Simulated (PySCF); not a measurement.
Gas-phase reaction: 5 C3H4 (propyne) + CH4 ⇌ 4 C4H6 (butadiene)

Computed with PySCF and rigid-rotor harmonic-oscillator thermochemistry at 1 bar. The comparison is the NASA 1993 polynomial table, which mixes measured and estimated data. † marks an energy on the PBE0/def2-TZVP geometry and frequencies; other levels use their own. 6-31G* has spherical d functions here. All species are closed-shell singlets. B3LYP is the form with VWN-RPA correlation.

LDA/def2-TZVP† gives ΔH°(298 K) = -525.8 kJ.

Task: What does B3LYP/6-31G* give, and where does the table lie?

Result: B3LYP/6-31G*: -452.6 kJ. Table: -407.9 kJ.
